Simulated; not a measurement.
Relaxation path of [Al(Me)(OSiH3)2]+ (multiplicity 4). Calculation: PBE0/def2-TZVP, unrestricted as run.

```xyz
15

Al     0.2308     0.3408     0.3390
C      1.0447     1.7008     1.5070
H      1.7151     1.3185     2.2737
H      0.3156     2.2693     1.9914
H      1.6153     2.4185     0.9034
O     -0.8975     0.8206    -0.8300
Si    -1.9977     1.2068    -1.9406
H     -3.2955     0.8691    -1.4480
H     -1.6233     0.4469    -3.1890
H     -1.8129     2.6841    -2.1797
O      0.6243    -1.2784     0.4364
Si     0.9490    -2.8845     0.4968
H     -0.2924    -3.5857     0.9336
H      1.9976    -3.0564     1.5113
H      1.4269    -3.2705    -0.8051
```
Charge +1, spin multiplicity 4.

Energy above the end point at the optimiser's evaluations (trial steps that it rejected included):

(evaluation, kcal/mol): (1, 70.08); (4, 25.82); (6, 6.18); (9, 1.91); (12, 1.09); (15, 0.88); (17, 0.54); (20, 0.32); (23, 0.39); (26, 0.21); (28, 0.17); (31, 0.10); (34, 0.04); (37, 0.02); (39, 0.01); (42, 0.00); (45, 0.00); (48, 0.00); (50, 0.00); (53, 0.00)…

Distances along the way (Å):

```json
[
 {"evaluation": "1", "Al1–C2": "1.97"},
 {"evaluation": "11", "Al1–C2": "2.54"},
 {"evaluation": "21", "Al1–C2": "2.55"},
 {"evaluation": "32", "Al1–C2": "2.56"},
 {"evaluation": "42", "Al1–C2": "2.57"},
 {"evaluation": "53", "Al1–C2": "2.57"}
]
```

Outcome: it ends as a complex of AlH6O2Si2 + CH3 (closest contact Al1···C2 2.6 Å, total charge +1); minimum (Cs). Which piece holds the charge and spin is not read from the run. At this level the state lies 86.3 kcal/mol above the end found at multiplicity 2. <S²> = 3.76.
